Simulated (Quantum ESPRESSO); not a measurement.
Field gradients of K₂LiScCl₆ from PBE PAW (JTH datasets; density from pw.x of a modified build of Quantum ESPRESSO, gradients reconstructed from it by a script). The input of pw.x:

```
&CONTROL
  calculation = 'scf'
  prefix = 'x'
  pseudo_dir = './pseudo'
  outdir = './out'
  tprnfor = .true.
/
&SYSTEM
  ibrav = 0
  nat = 10
  ntyp = 4
  ecutwfc = 50
  ecutrho = 200
  occupations = 'fixed'
  nbnd = 41
/
&ELECTRONS
  conv_thr = 1e-11
/
ATOMIC_SPECIES
K 39.098 K.GGA_PBE-JTH.UPF
Li 6.940 Li.GGA_PBE-JTH.UPF
Sc 44.956 Sc.GGA_PBE-JTH.UPF
Cl 35.450 Cl.GGA_PBE-JTH.UPF
CELL_PARAMETERS angstrom
    0.000000000000     5.063000000000     5.063000000000
    5.063000000000     0.000000000000     5.063000000000
    5.063000000000     5.063000000000     0.000000000000
ATOMIC_POSITIONS crystal
K      0.750000000000     0.750000000000     0.750000000000
K      0.250000000000     0.250000000000     0.250000000000
Li     0.500000000000     0.500000000000     0.500000000000
Sc     0.000000000000     0.000000000000     0.000000000000
Cl     0.749779772862     0.250220227138     0.250220227138
Cl     0.250220227138     0.749779772862     0.749779772862
Cl     0.250220227138     0.749779772862     0.250220227138
Cl     0.749779772862     0.250220227138     0.749779772862
Cl     0.250220227138     0.250220227138     0.749779772862
Cl     0.749779772862     0.749779772862     0.250220227138
K_POINTS automatic
4 4 4 0 0 0
```
The cell was made here from a computed Materials Project entry: Cl5 and its equivalents moved by 0.04 Å along (1.00, 0.00, 0.00), space group kept. The parent is K2LiScCl6 in Fm-3m; whether this form has been observed was not checked. Stability against distortions was not tested. The run has no spin polarisation.

Vzz is the sum of three terms, each taken along its main axis: the smooth valence density, the ions (nucleus and frozen core) with the augmentation charges of all other spheres, and the all-electron minus smooth density in the atom's own sphere. The split hangs on the datasets.  Cores are frozen. Against all-electron runs on small test molecules, this scheme's |Vzz| missed by −3 to −9 % on Cl.

```
site                          smooth valence density  ions and other spheres  own sphere  Vzz (a.u.)
----------------------------  ----------------------  ----------------------  ----------  ----------
Cl (atoms 5, 6, 7, 8, 9, 10)                  -0.112                   0.152         ___         ___
```

Task: What belongs in the gaps?

Result: 
- Cl (atoms 5, 6, 7, 8, 9, 10), own sphere: 0.621
- Cl (atoms 5, 6, 7, 8, 9, 10), Vzz (a.u.): 0.662
